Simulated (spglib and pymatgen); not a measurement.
Total pair distribution g(r) of the ideal crystal, all pairs weighted alike, broadened by a Gaussian of σ = 0.08 Å:

(r (Å), g(r)): (2.6, 0.00); (2.7, 0.12); (2.8, 0.98); (2.9, 2.18); (3.0, 1.54); (3.1, 0.62); (3.2, 2.60); (3.3, 4.71); (3.4, 2.33); (3.5, 1.85); (3.6, 1.33); (3.7, 1.39); (3.8, 1.62); (3.9, 0.48); (4.0, 0.09); (4.1, 0.20); (4.2, 0.15); (4.3, 0.03); (4.4, 0.06); (4.5, 0.34); (4.6, 0.83); (4.7, 1.10); (4.8, 1.10); (4.9, 2.85); (5.0, 2.76); (5.1, 0.77); (5.2, 0.06); (5.3, 0.00); (5.4, 0.00); (5.5, 0.01); (5.6, 0.17); (5.7, 0.63); (5.8, 1.13); (5.9, 2.53); (6.0, 2.59)

Task: Pick the candidate that matches the pair distribution.
A. CeCdIn, P-3m1 (No. 164), a = b = 4.9353 Å, c = 7.8533 Å, α = β = 90.00°, γ = 120.00°
B. CeYIn6, P4/mmm (No. 123), a = b = 4.6854 Å, c = 9.2496 Å, α = β = γ = 90.00°
C. CeIn5Rh, P4/mmm (No. 123), a = b = 4.6955 Å, c = 7.5362 Å, α = β = γ = 90.00°
D. LaCeIn6, P4/mmm (No. 123), a = b = 4.7544 Å, c = 9.4337 Å, α = β = γ = 90.00°

Result: A, CeCdIn, P-3m1 (No. 164), a = b = 4.9353 Å, c = 7.8533 Å, α = β = 90.00°, γ = 120.00°

Other candidates: CeYIn6, DFT-relaxed, Materials Project mp-1226769; CeIn5Rh, DFT-relaxed, Materials Project mp-20294; LaCeIn6, DFT-relaxed, Materials Project mp-1223179.

The structure is the DFT-relaxed one (GGA, GGA+U or r2SCAN) of Materials Project entry mp-1227074. Worked out with spglib and pymatgen to 0.01 Å.
